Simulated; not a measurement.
Breaking a bond: FBe (cation, charge +1), lowest singlet found (which spin is the ground state isn't settled by this scan).

Levels: RHF/cc-pVDZ; RMP2 = MP2 on RHF/cc-pVDZ, frozen core; UHF/cc-pVDZ; UMP2 = MP2 on UHF/cc-pVDZ, frozen core; RKS-CAM-B3LYP = restricted CAM-B3LYP/cc-pVDZ; UKS-CAM-B3LYP = unrestricted CAM-B3LYP/cc-pVDZ; RKS-B3LYP = unnamed code with restricted B3LYP/cc-pVDZ; UKS-B3LYP = unnamed code with unrestricted B3LYP/cc-pVDZ; RKS-PBE = unnamed code with restricted PBE/cc-pVDZ; UKS-PBE = unnamed code with unrestricted PBE/cc-pVDZ; FCI = full CI/cc-pVDZ, frozen core run with an electronic-structure code.

All curves are set to zero at 1.39 Å and compared with full CI in the same basis at 1.39, 1.44, 1.49, 1.53, 1.59, 1.66, 1.74, 1.83, 1.92, 2.07, 2.22, 2.44, 2.69 Å.

Q: Which method stays most parallel to full CI over these points, and which least?

A: UKS-B3LYP has the smallest spread and RHF the largest. In order (mEh): UKS-B3LYP 10.08, UKS-PBE 11.71, UKS-CAM-B3LYP 17.25, RKS-PBE 28.24, RMP2 30.90, RKS-B3LYP 40.73, RKS-CAM-B3LYP 55.87, UMP2 62.38, UHF 79.89, RHF 80.29.

Errors against full CI at some of the points (mEh):

```json
[
 {"method": "UKS-B3LYP", "1.74 Å": "4.3", "2.07 Å": "8.1", "2.69 Å": "8.8"},
 {"method": "UKS-PBE", "1.74 Å": "-1.1", "2.07 Å": "-1.4", "2.69 Å": "9.7"},
 {"method": "UKS-CAM-B3LYP", "1.74 Å": "7.1", "2.07 Å": "14.4", "2.69 Å": "11.9"},
 {"method": "RKS-PBE", "1.74 Å": "-1.1", "2.07 Å": "-1.4", "2.69 Å": "26.2"},
 {"method": "RMP2", "1.74 Å": "1.6", "2.07 Å": "6.5", "2.69 Å": "30.9"},
 {"method": "RKS-B3LYP", "1.74 Å": "4.3", "2.07 Å": "8.1", "2.69 Å": "40.7"},
 {"method": "RKS-CAM-B3LYP", "1.74 Å": "7.1", "2.07 Å": "14.4", "2.69 Å": "55.9"},
 {"method": "UMP2", "1.74 Å": "1.6", "2.07 Å": "62.4", "2.69 Å": "8.1"},
 {"method": "UHF", "1.74 Å": "10.8", "2.07 Å": "-7.5", "2.69 Å": "-65.6"},
 {"method": "RHF", "1.74 Å": "10.8", "2.07 Å": "24.1", "2.69 Å": "80.3"}
]
```

The scan ran from 1.11 to 5.19 Å; beyond the distances shown full CI changes its symmetry label. The restricted form behind RHF, RMP2, RKS-CAM-B3LYP, RKS-B3LYP, RKS-PBE keeps the bonding electrons paired and can't separate into open-shell fragments. The T1 diagnostic of CCSD on the restricted reference of RMP2 exceeds 0.045 at 2.07 to 2.69 Å. The unrestricted solution behind UHF, UMP2 changes between 1.92 and 2.07 Å, which can leave a kink. The unrestricted determinant behind UHF, UMP2 is spin-contaminated at 1.92 to 2.69 Å (<S²> up to 1.0, against 0.00 for a pure singlet). The unrestricted determinant behind UKS-CAM-B3LYP is spin-contaminated at 2.22 to 2.69 Å (<S²> up to 1.0, against 0.00 for a pure singlet). The unrestricted determinant behind UKS-B3LYP is spin-contaminated at 2.22 to 2.69 Å (<S²> up to 0.9, against 0.00 for a pure singlet). The unrestricted determinant behind UKS-PBE is spin-contaminated at 2.22 to 2.69 Å (<S²> up to 0.8, against 0.00 for a pure singlet).
